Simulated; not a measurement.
# Mg on Ir(100): change of the work function, part 3 of 5

Aim: the work function of Ir(100) at several coverages of Mg (hollow site), and the dipole that each adsorbate carries.

Plane-wave DFT, r2SCAN, built-in PAW (the session's first sound run).

So far, work function, upper face (eV): step 2 (the clean slab) 5.63; step 3 (17 atoms, coverage 0.25 ML, cell 2x2) 3.11.

### Step 4. The covered slab, k-mesh 6×6×1, coverage 0.5 ML

System of this step: Mg/Ir(100). The cell holds 18 atoms: 16 Ir and 2 Mg. Its edges and angles: a = 5.431 Å, b = 5.431 Å, c = 25.941 Å, α = 90.0°, β = 90.0°, γ = 90.0°. Vacuum lies along c.

Another coverage, to see how the dipoles act on each other as their distance changes.

The input, input.yaml:

```yaml
crystal:
  lattice:
    - [5.4305800796, 0.0, 0.0]
    - [0.0, 5.4305800796, 0.0]
    - [0.0, 0.0, 25.9407319992]
  atoms:
    - { symbol: Ir, position: [0.25, 0.25, 0.34694472] }
    - { symbol: Ir, position: [0.0, 0.0, 0.4209595936] }
    - { symbol: Ir, position: [0.25, 0.25, 0.4957691524] }
    - { symbol: Ir, position: [0.0, 0.0, 0.5661597289] }
    - { symbol: Ir, position: [0.25, 0.75, 0.34694472] }
    - { symbol: Ir, position: [0.0, 0.5, 0.4209595936] }
    - { symbol: Ir, position: [0.25, 0.75, 0.4957691524] }
    - { symbol: Ir, position: [0.0, 0.5, 0.5661597289] }
    - { symbol: Ir, position: [0.75, 0.25, 0.34694472] }
    - { symbol: Ir, position: [0.5, 0.0, 0.4209595936] }
    - { symbol: Ir, position: [0.75, 0.25, 0.4957691524] }
    - { symbol: Ir, position: [0.5, 0.0, 0.5661597289] }
    - { symbol: Ir, position: [0.75, 0.75, 0.34694472] }
    - { symbol: Ir, position: [0.5, 0.5, 0.4209595936] }
    - { symbol: Ir, position: [0.75, 0.75, 0.4957691524] }
    - { symbol: Ir, position: [0.5, 0.5, 0.5661597289] }
    - { symbol: Mg, position: [0.25, 0.25, 0.65305528] }
    - { symbol: Mg, position: [0.75, 0.75, 0.65305528] }
kpoints:
  mp_grid: { grid: [6, 6, 1] }
hamiltonian:
  xc: r2scan
scf:
  occupations: { method: fermi_dirac, width: 0.1 }
  convergence: { dr2_threshold: 1.0e-08 }
efield:
  axis: 3
  dipole_correction: true
  ramp_position: 0.97
  ramp_width: 0.06
relax:
  f_tol: 0.02
  max_steps: 60
  constraints: [{ sites: [0, 1, 4, 5, 8, 9, 12, 13] }]
output:
  bader: true
  dos: { projected: true, e_range: [-8, 4] }
  write_potential: true
  write_density: true
  volumetric_format: npy
```

Launch:

```console
dft run input.yaml --threads 4 --pin off --max-ram 12288MiB --backend cpu --events-out ev --progress --plain --runs-dir out
```

Numbers of over 12 decimals in the logs are rounded to 6 here.

Log:

```text
[...]
Crystal: 18 atoms, lattice volume = 765.023 Å³
Basis set: ecut = 500 eV, 19399 PW (Γ), exchange–correlation on 160×160×768 points (64 copies of the dense FFT grid, shifted against one another)
Bands: 176, of which v1, the nominal top of the filled ones, is band 146 counted from 1 (145 counted from 0)
Symmetry: 16 space group operations
[...]
k-points: 10 of 36
[...]
SCF iter   1: F=—  HF=-195023.047392 eV  |F-HF|=—  |Δ(HF+E_count)|=         —  Δρ=9.02e-3  dr2=5.57e0  dr2_τ=4.84e-1  ethr=1.77e-3  p=0.389 e·Å  D=9.21e-2 V/Å  ΔV_dip=-2.39 eV  dr2_dipole=1.17e0  V_vac-E_F(+/−)=3.14/5.52 eV  ⟨swp⟩=7.8  Hψ=7404  notcnv=0  defer=35
[...]
SCF iter  12: F=-195023.384065 eV  HF=-195023.384065 eV  |F-HF|=6.40e-10  |Δ(HF+E_count)|=   5.76e-9  Δρ=2.85e-7  dr2=2.32e-9  dr2_τ=1.27e-10  ethr=3.42e-12  p=0.372 e·Å  D=8.79e-2 V/Å  ΔV_dip=-2.28 eV  dr2_dipole=3.94e-12  V_vac-E_F(+/−)=3.36/5.64 eV  ⟨swp⟩=16.9  Hψ=13063  notcnv=0
SCF 1 converged in 12 iterations: F = -195023.384065 eV  dr2 = 2.32e-9
[...]
relax step   1: F+E_penalty+E_count = -195023.38406493 eV  Δ(F+E_penalty+E_count) = +0.000e0 eV  max|allowed force component| = 1.672e0 eV/Å  Δτ_max = 0.0000 Å  (12 SCF iters, accepted)
[...]
SCF iter  12: F=-195024.097013 eV  HF=-195024.097013 eV  |F-HF|=6.14e-9  |Δ(HF+E_count)|=   2.45e-8  Δρ=4.42e-7  dr2=1.80e-9  dr2_τ=1.01e-10  ethr=3.42e-12  p=0.455 e·Å  D=1.08e-1 V/Å  ΔV_dip=-2.79 eV  dr2_dipole=1.74e-11  V_vac-E_F(+/−)=2.86/5.65 eV  ⟨swp⟩=16.6  Hψ=13297  notcnv=0
SCF 2 converged in 12 iterations: F = -195024.097013 eV  dr2 = 1.80e-9
relax step   2: F+E_penalty+E_count = -195024.09701347 eV  Δ(F+E_penalty+E_count) = -7.129e-1 eV  max|allowed force component| = 8.740e-1 eV/Å  Δτ_max = 0.1949 Å  (12 SCF iters, accepted)
SCF iter   1: F=—  HF=-195023.668766 eV  |F-HF|=—  |Δ(HF+E_count)|=         —  Δρ=4.39e-3  dr2=8.31e-1  dr2_τ=6.79e-1  ethr=2.98e-3  p=0.455 e·Å  D=1.08e-1 V/Å  ΔV_dip=-2.79 eV  dr2_dipole=2.91e-2  V_vac-E_F(+/−)=2.88/5.68 eV  ⟨swp⟩=4.9  Hψ=4150  notcnv=0  defer=42
[...]
SCF iter  10: F=-195024.242033 eV  HF=-195024.242033 eV  |F-HF|=4.95e-9  |Δ(HF+E_count)|=   8.09e-8  Δρ=8.06e-7  dr2=9.59e-9  dr2_τ=6.33e-10  ethr=3.42e-12  p=0.501 e·Å  D=1.18e-1 V/Å  ΔV_dip=-3.07 eV  dr2_dipole=1.35e-11  V_vac-E_F(+/−)=2.58/5.65 eV  ⟨swp⟩=14.0  Hψ=14771  notcnv=0
SCF 3 converged in 10 iterations: F = -195024.242033 eV  dr2 = 9.59e-9
relax step   3: F+E_penalty+E_count = -195024.24203302 eV  Δ(F+E_penalty+E_count) = -1.450e-1 eV  max|allowed force component| = 2.440e-1 eV/Å  Δτ_max = 0.1976 Å  (10 SCF iters, accepted)
[...]
relax step   4: F+E_penalty+E_count = -195024.25568675 eV  Δ(F+E_penalty+E_count) = -1.365e-2 eV  max|allowed force component| = 3.309e-2 eV/Å  Δτ_max = 0.0223 Å  (10 SCF iters, accepted)
SCF iter   1: F=—  HF=-195024.255055 eV  |F-HF|=—  |Δ(HF+E_count)|=         —  Δρ=1.14e-4  dr2=6.15e-4  dr2_τ=2.16e-3  ethr=3.18e-6  p=0.493 e·Å  D=1.17e-1 V/Å  ΔV_dip=-3.02 eV  dr2_dipole=2.30e-4  V_vac-E_F(+/−)=2.63/5.65 eV  ⟨swp⟩=2.0  Hψ=2586  notcnv=0
[...]
SCF iter   7: F=-195024.255788 eV  HF=-195024.255788 eV  |F-HF|=1.11e-9  |Δ(HF+E_count)|=   6.40e-9  Δρ=3.90e-7  dr2=5.32e-9  dr2_τ=2.76e-10  ethr=3.42e-12  p=0.492 e·Å  D=1.16e-1 V/Å  ΔV_dip=-3.02 eV  dr2_dipole=1.04e-9  V_vac-E_F(+/−)=2.63/5.65 eV  ⟨swp⟩=9.7  Hψ=13531  notcnv=0
SCF 5 converged in 7 iterations: F = -195024.255788 eV  dr2 = 5.32e-9
relax step   5: F+E_penalty+E_count = -195024.25578796 eV  Δ(F+E_penalty+E_count) = -1.012e-4 eV  max|allowed force component| = 5.341e-3 eV/Å  Δτ_max = 0.0016 Å  (7 SCF iters, accepted)
[...]
SCF iter   2: F=-195024.255788 eV  HF=-195024.255788 eV  |F-HF|=2.59e-9  |Δ(HF+E_count)|=   3.17e-9  Δρ=3.79e-7  dr2=3.67e-9  dr2_τ=1.58e-10  ethr=1.82e-12  p=0.492 e·Å  D=1.16e-1 V/Å  ΔV_dip=-3.02 eV  dr2_dipole=1.48e-10  V_vac-E_F(+/−)=2.63/5.65 eV  ⟨swp⟩=10.4  Hψ=11864  notcnv=0
SCF 6 converged in 2 iterations: F = -195024.255788 eV  dr2 = 3.67e-9
[...]
SCF converged after 2 iterations
Free energy (F): -195024.255788 eV
[...]
Internal energy: -195023.584579 eV  (E = F + TS)
E sigma→0 (E₀):  -195023.920184 eV
Entropy (-TS):   -0.671209 eV (-37.289 meV/atom)
Fermi energy:    5.159701 eV
Dipole field:    D = 0.116483 V/Å  (p = 0.492466 e·Å, saw-weighted, corrected)
Work function:   Φ+ = 2.6255 eV   Φ− = 5.6472 eV
[...]
--- Forces (eV/Å), atoms counted from 1 ---
  atom   1  Ir     0.00000000     0.00000000     1.02790397
  atom   2  Ir    -0.00000000    -0.00000000    -1.03058660
  atom   3  Ir     0.00000000    -0.00000000     0.00058478
  atom   4  Ir    -0.00000000     0.00000000    -0.00172310
  atom   5  Ir     0.00000000     0.00000000     1.03065252
  atom   6  Ir    -0.00000000    -0.00000000    -1.03058660
  atom   7  Ir     0.00000000    -0.00000000     0.00535673
  atom   8  Ir     0.00000000     0.00000000    -0.00172310
  atom   9  Ir     0.00000000     0.00000000     1.03065252
  atom  10  Ir    -0.00000000    -0.00000000    -1.03058660
  atom  11  Ir     0.00000000    -0.00000000     0.00535673
  atom  12  Ir     0.00000000     0.00000000    -0.00172310
  atom  13  Ir     0.00000000     0.00000000     1.02790397
  atom  14  Ir    -0.00000000    -0.00000000    -1.03058660
  atom  15  Ir     0.00000000    -0.00000000     0.00058478
  atom  16  Ir    -0.00000000     0.00000000    -0.00172310
  atom  17  Mg     0.00000000     0.00000000     0.00011814
  atom  18  Mg     0.00000000     0.00000000     0.00011814
  max |Σ_I F_I| component: 6.50e-6 eV/Å
--- Band table (eV; the first three rows and the last of 10) ---
  k-point 0: bands = [... 142 lower, 5.4636, 5.5923, 5.6995, 5.7464, 5.7464, 5.8800, 5.9208, 5.9832, ... 26 higher]
  k-point 1: bands = [... 142 lower, 5.3116, 5.4194, 5.4370, 5.4691, 5.5550, 5.6629, 5.6751, 5.8352, ... 26 higher]
  k-point 2: bands = [... 142 lower, 4.8941, 5.0735, 5.2692, 5.3266, 5.3770, 5.4806, 5.5171, 5.6527, ... 26 higher]
  k-point 9: bands = [... 142 lower, 3.8158, 3.8158, 4.4381, 4.4381, 4.5179, 4.5179, 4.7239, 4.7239, ... 26 higher]
--- Relaxed structure (5 steps of the walk, 5 accepted, 0 SCFs on fresh bases) ---
  F+E_penalty+E_count = -195024.25578796 eV   max|allowed force component| = 5.341e-3 eV/Å
  atoms:
    - { symbol: Ir, position: [0.250000, 0.250000, 0.34694472] }
    - { symbol: Ir, position: [0.0, 0.0, 0.4209595936] }
    - { symbol: Ir, position: [0.250000, 0.250000, 0.495532] }
    - { symbol: Ir, position: [1.41811191295194e-18, 0, 0.567688] }
    - { symbol: Ir, position: [0.250000, 0.75, 0.34694472] }
    - { symbol: Ir, position: [0.0, 0.500000, 0.4209595936] }
    - { symbol: Ir, position: [0.250000, 0.75, 0.496748] }
    - { symbol: Ir, position: [1.41811191295194e-18, 0.500000, 0.567688] }
    - { symbol: Ir, position: [0.75, 0.250000, 0.34694472] }
    - { symbol: Ir, position: [0.500000, 0.0, 0.4209595936] }
    - { symbol: Ir, position: [0.75, 0.250000, 0.496748] }
    - { symbol: Ir, position: [0.500000, 0, 0.567688] }
    - { symbol: Ir, position: [0.75, 0.75, 0.34694472] }
    - { symbol: Ir, position: [0.500000, 0.500000, 0.4209595936] }
    - { symbol: Ir, position: [0.75, 0.75, 0.495532] }
    - { symbol: Ir, position: [0.500000, 0.500000, 0.567688] }
    - { symbol: Mg, position: [0.250000, 0.250000, 0.638434] }
    - { symbol: Mg, position: [0.75, 0.75, 0.638434] }
--- Bader charges: 18 sites ---
  site symbol  charge [e]  shift [e]
     0     Ir     -0.0666     0.0000
     1     Ir      0.0521     0.0000
     2     Ir      0.0295     0.0000
     3     Ir     -0.6945     0.0005
     4     Ir     -0.0601     0.0000
     5     Ir      0.0521     0.0000
     6     Ir      0.0361     0.0001
     7     Ir     -0.6945     0.0005
     8     Ir     -0.0601     0.0000
     9     Ir      0.0521     0.0000
    10     Ir      0.0361     0.0001
    11     Ir     -0.6945     0.0005
    12     Ir     -0.0666     0.0000
    13     Ir      0.0521     0.0000
    14     Ir      0.0295     0.0000
    15     Ir     -0.6945     0.0005
    16     Mg      1.3459     0.0010
    17     Mg      1.3459     0.0010
  estimated error of the sums over rays = 4.3e-4 e
```

Elapsed: 9.3 min, on 4 threads of Intel Xeon Platinum 8259CL at 2.50GHz (Skylake/Cascade Lake), shared host; peak memory 5.6 GiB; 35 min of CPU time.

Step by step:

| step | energy less that of the first step (eV) | largest force component (eV/Å) |
| --- | --- | --- |
| 1 | 0.0000 | 1.6719 |
| 2 | -0.7129 | 0.8740 |
| 3 | -0.8580 | 0.2440 |
| 4 | -0.8716 | 0.0331 |
| 5 | -0.8717 | 0.0053 |

The run keeps the 16 symmetry operations that it works with, so distortions that break them were not tested.

The atoms that moved most (Å):

| atom | dx | dy | dz | length |
| --- | --- | --- | --- | --- |
| Mg18 | 0.000 | 0.000 | -0.379 | 0.379 |
| Mg17 | 0.000 | 0.000 | -0.379 | 0.379 |
| Ir4 | 0.000 | 0.000 | 0.040 | 0.040 |
| Ir8 | 0.000 | 0.000 | 0.040 | 0.040 |
| Ir16 | 0.000 | 0.000 | 0.040 | 0.040 |
| Ir12 | 0.000 | 0.000 | 0.040 | 0.040 |
| Ir7 | 0.000 | 0.000 | 0.025 | 0.025 |
| Ir11 | 0.000 | 0.000 | 0.025 | 0.025 |

The relaxed structure:

```
Ir Mg
1.0
     5.43058    0.00000    0.00000
     0.00000    5.43058    0.00000
     0.00000    0.00000   25.94073
Ir Mg
16 2
Direct
  0.25000 0.25000 0.34694
  0.00000 0.00000 0.42096
  0.25000 0.25000 0.49553
  0.00000 0.00000 0.56769
  0.25000 0.75000 0.34694
  0.00000 0.50000 0.42096
  0.25000 0.75000 0.49675
  0.00000 0.50000 0.56769
  0.75000 0.25000 0.34694
  0.50000 0.00000 0.42096
  0.75000 0.25000 0.49675
  0.50000 0.00000 0.56769
  0.75000 0.75000 0.34694
  0.50000 0.50000 0.42096
  0.75000 0.75000 0.49553
  0.50000 0.50000 0.56769
  0.25000 0.25000 0.63843
  0.75000 0.75000 0.63843
```

This step gave:

```yaml
energy_at_zero_smearing: -195023.9202 eV
work_function_upper_face: 2.626 eV
work_function_lower_face: 5.647 eV
dipole_along_the_normal: 0.4925 e·Å
step_between_the_vacuum_levels: -3.022 eV
```

The density of states has structure finer than the step of the table below, so its rows give means over 0.25 eV, whole bins alone (the curve runs from -8 to 1.98 eV). Peaks (eV: height): -3.670: 37.0, -3.550: 39.0, -3.190: 39.0, -2.980: 49.4, -2.170: 40.4, 0.870: 30.0, 1.020: 29.6.

Table of density of states by energy, zero at the Fermi level; means over each step:

| energy (eV) | density of states (states/eV a cell) |
| --- | --- |
| -7.75 | 7.02 |
| -7.50 | 10.7 |
| -7.25 | 9.63 |
| -7.00 | 16.0 |
| -6.75 | 16.3 |
| -6.50 | 17.9 |
| -6.25 | 17.2 |
| -6.00 | 16.4 |
| -5.75 | 15.0 |
| -5.50 | 15.0 |
| -5.25 | 14.5 |
| -5.00 | 16.1 |
| -4.75 | 13.7 |
| -4.50 | 20.4 |
| -4.25 | 21.3 |
| -4.00 | 17.8 |
| -3.75 | 19.6 |
| -3.50 | 27.8 |
| -3.25 | 27.1 |
| -3.00 | 24.6 |
| -2.75 | 12.5 |
| -2.50 | 16.9 |
| -2.25 | 25.3 |
| -2.00 | 25.0 |
| -1.75 | 20.5 |
| -1.50 | 22.6 |
| -1.25 | 19.8 |
| -1.00 | 16.7 |
| -0.75 | 20.4 |
| -0.50 | 18.4 |
| -0.25 | 22.1 |
| 0.00 | 19.9 |
| 0.25 | 20.0 |
| 0.50 | 14.1 |
| 0.75 | 19.1 |
| 1.00 | 24.8 |
| 1.25 | 14.9 |
| 1.50 | 10.5 |
| 1.75 | 7.76 |

Projected DOS per atom over height of the atomic layer and energy from the Fermi level. Layers: Ir4 Ir4 Ir4 Ir4 Mg2 from below.

Ten even steps from '_' (0.02 states/eV) to '@' (1.90 states/eV), each cell a mean:
```
::......__
--====--..
**####++..
++======..
@@++==++__
%%++--++__
%%====++__
##++++@@__
@@==++##__
@@++==%%__
**::--##..
####%%%%..
**######__
==++++##::
++**++++__
======++__
==**++++__
==**==--__
--####==__
::**%%==__
__==++::__
__::--..__
```
Columns: height of the atomic layer (Å) from 9 to 16.6; rows upwards: energy from the Fermi level (eV) from -7.96 to 1.95.

The relaxation took 5 steps and lowered the energy by 0.87 eV; the largest force on the free atoms ends at 0.0053 eV/Å.

The covered face has 2.63 eV, -3.01 eV against the clean one; the bare back face has moved by +0.00 eV, a measure of how thin the slab is.

### Step 5. Adsorbate added, k-mesh 11×11×1, coverage 1 ML

System of this step: Mg/Ir(100). The cell holds 5 atoms: 4 Ir and 1 Mg. Its edges and angles: a = 2.715 Å, b = 2.715 Å, c = 25.941 Å, α = 90.0°, β = 90.0°, γ = 90.0°. Vacuum lies along c.

Another coverage, to see how the dipoles act on each other as their distance changes.

input.yaml, the sections that differ from step 4:

```yaml
crystal:
  lattice:
    - [2.7152900398, 0.0, 0.0]
    - [0.0, 2.7152900398, 0.0]
    - [0.0, 0.0, 25.9407319992]
  atoms:
    - { symbol: Ir, position: [0.5, 0.5, 0.34694472] }
    - { symbol: Ir, position: [0.0, 0.0, 0.4209595936] }
    - { symbol: Ir, position: [0.5, 0.5, 0.4957691524] }
    - { symbol: Ir, position: [0.0, 0.0, 0.5661597289] }
    - { symbol: Mg, position: [0.5, 0.5, 0.65305528] }
kpoints:
  mp_grid: { grid: [11, 11, 1] }
relax:
  f_tol: 0.02
  max_steps: 60
  constraints: [{ sites: [0, 1] }]
output:
  bader: true
  write_potential: true
  write_density: true
  volumetric_format: npy
# hamiltonian, scf, efield: as in step 4
```

Log:

```text
[...]
Crystal: 5 atoms, lattice volume = 191.256 Å³
Basis set: ecut = 500 eV, 4739 PW (Γ), exchange–correlation on 80×80×768 points (64 copies of the dense FFT grid, shifted against one another)
Bands: 47, of which v1, the nominal top of the filled ones, is band 39 counted from 1 (38 counted from 0)
Symmetry: 8 space group operations
[...]
- { symbol: Ir, position: [3.4222249366516712e-18, 0.0, 0.568003] }
    - { symbol: Mg, position: [0.500000, 0.500000, 0.642448] }
--- Bader charges: 5 sites ---
  site symbol  charge [e]  shift [e]
     0     Ir     -0.0678     0.0000
     1     Ir      0.0645     0.0000
     2     Ir      0.0210     0.0000
     3     Ir     -1.3234     0.0002
     4     Mg      1.3057     0.0002
  estimated error of the sums over rays = 6.4e-4 e
[key lines of the parts left out:]
SCF converged after 2 iterations
Free energy (F): -49719.624502 eV
Fermi energy:    5.255919 eV
Dipole field:    D = 0.058378 V/Å  (p = 0.061702 e·Å, saw-weighted, corrected)
Work function:   Φ+ = 4.1383 eV   Φ− = 5.6527 eV
```

Run time: 64 s. Hardware: 4 threads; peak memory 0.98 GiB; 4.1 min of CPU time.

The steps of the relaxation:

| step | energy less that of the first step (eV) | largest force component (eV/Å) |
| --- | --- | --- |
| 1 | 0.0000 | 1.3976 |
| 2 | -0.1700 | 0.4757 |
| 3 | -0.1872 | 0.1588 |
| 4 | -0.1929 | 0.0161 |

Forces are held to the 8 operations that the run works with; a distortion that breaks them can't arise in this run.

The atoms that moved most (Å):

| atom | dx | dy | dz | length |
| --- | --- | --- | --- | --- |
| Mg5 | 0.000 | 0.000 | -0.275 | 0.275 |
| Ir4 | 0.000 | 0.000 | 0.048 | 0.048 |
| Ir3 | 0.000 | 0.000 | -0.014 | 0.014 |

The relaxed structure:

```cif
data_structure
_symmetry_space_group_name_H-M 'P 1'
_symmetry_Int_Tables_number 1
_cell_length_a 2.7153
_cell_length_b 2.7153
_cell_length_c 25.9407
_cell_angle_alpha 90.000
_cell_angle_beta 90.000
_cell_angle_gamma 90.000
_cell_volume 191.26
loop_
_atom_site_label
_atom_site_type_symbol
_atom_site_fract_x
_atom_site_fract_y
_atom_site_fract_z
_atom_site_occupancy
Ir1 Ir 0.50000 0.50000 0.34694 1
Ir2 Ir 0.00000 0.00000 0.42096 1
Ir3 Ir 0.50000 0.50000 0.49522 1
Ir4 Ir 0.00000 0.00000 0.56800 1
Mg5 Mg 0.50000 0.50000 0.64245 1
```

Running mean over 1.92 Å of the planar mean; the ramp of the sawtooth is left out. Electron's electrostatic potential energy less the Fermi level against z:

| z (Å) | electron's electrostatic potential energy less the Fermi level (eV) |
| --- | --- |
| 4 | 5.65 |
| 5 | 5.65 |
| 6 | 5.60 |
| 7 | 4.85 |
| 8 | -3.29 |
| 9 | -12.0 |
| 10 | -12.9 |
| 11 | -13.2 |
| 12 | -13.2 |
| 13 | -13.4 |
| 14 | -13.4 |
| 15 | -12.3 |
| 16 | -8.96 |
| 17 | -6.96 |
| 18 | 0.255 |
| 19 | 3.55 |
| 20 | 4.07 |
| 21 | 4.13 |
| 22 | 4.14 |

The relaxation took 4 steps and lowered the energy by 0.19 eV; the largest force on the free atoms ends at 0.016 eV/Å.

The covered face has 4.14 eV, -1.49 eV against the clean one; the bare back face has moved by +0.01 eV, a measure of how thin the slab is.

### Step 6. Work function against coverage

This step: plane-wave DFT, r2SCAN, built-in PAW; work function against coverage.

The runs are now put side by side.

This step gave:

| Property | Result |
| --- | --- |
| work function of the clean face | 5.632 eV |
| largest change of the work function | -3.006 eV |

The work function of the covered face by coverage:

| coverage (adsorbates/nm²) | work function of the covered face (eV) |
| --- | --- |
| 0.00 | 5.63 |
| 3.39 | 3.11 |
| 6.78 | 2.63 |
| 13.56 | 4.14 |

The dipole per adsorbate comes from the change of the cell's dipole. Coverage, by row:

| coverage (1/nm²) | coverage (ML) | work function (eV) | change (eV) | dipole per adsorbate, positive end outwards (debye) | mean height of the added atoms over the highest substrate atom (Å) |
| --- | --- | --- | --- | --- | --- |
| 3.391 | 0.25 | 3.106 | -2.526 | 1.993 | 1.81 |
| 6.782 | 0.5 | 2.626 | -3.006 | 1.179 | 1.835 |
| 13.56 | 1 | 4.138 | -1.494 | 0.294 | 1.931 |

(Part 3 of 5 ends here.)

[Logs are printed without paths, hosts, clocks, repeated set-up lines and the standing remarks that a program may print on its own settings, such as how far it seeks lower states.]

[Hosts, paths, dates, database ids (printed as entryN), source tags and the programs' standing remarks are cut or masked in the printed files.]

[Maps of the electrostatic potential energy from the program leave out the sawtooth potential of an applied field or a dipole correction, so their vacuum need not be flat; planar profiles and work functions include it.]

[The density of states shown here was stored with 400 of the rows of the run's finer table, so its peaks can read low, often by over a quarter, or be missed, and its means over a window can be off by a tenth or more.]
